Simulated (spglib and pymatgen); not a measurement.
**KZrCuF$_{7}$ structure problem**

Space group Cmcm (No. 63); a = 8.5280 Å, b = 12.9688 Å, c = 10.2172 Å, α = 90.00°, β = 90.00°, γ = 90.00°

| atom | site | symmetry | x | y | z |
|---|---|---|---|---|---|
| K | 8g | ..m | 0.2579 | 0.1049 | 0.2500 |
| Zr | 8f | m.. | 0.0000 | 0.1338 | 0.5689 |
| Cu | 8f | m.. | 0.0000 | 0.3661 | 0.0699 |
| F | 16h | 1 | 0.2708 | 0.3735 | 0.0134 |
| F | 8f | m.. | 0.0000 | 0.2224 | 0.1141 |
| F | 8f | m.. | 0.0000 | 0.0255 | 0.1135 |
| F | 8g | ..m | 0.3614 | 0.3637 | 0.2500 |
| F | 8f | m.. | 0.0000 | 0.7045 | 0.1101 |
| F | 4c | m2m | 0.0000 | 0.4160 | 0.2500 |
| F | 4b | 2/m.. | 0.0000 | 0.5000 | 0.0000 |

Task: With the formal charges K +1, Zr +4, Cu +2, F -1, give the electrostatic site potentials and the Ewald energy per formula unit.

Result: Ewald energy -141.06 eV per KZrCuF7 (-13610 kJ/mol). Potentials: K (8g) -10.90 V, Zr (8f) -34.85 V, Cu (8f) -22.80 V, F (16h) 12.12 V, F (8f at 0.000, 0.222, 0.114) 11.88 V, F (8f at 0.000, 0.026, 0.114) 13.93 V, F (8g) 13.70 V, F (8f at 0.000, 0.705, 0.110) 12.38 V, F (4c) 9.94 V, F (4b) 10.19 V (zero of potential: the cell average). This is the point-charge term alone, without repulsion, polarisation or covalency.

The structure is the DFT-relaxed one (GGA, GGA+U or r2SCAN) of Materials Project entry mp-554117. Analysis: spglib and pymatgen, 0.01 Å.
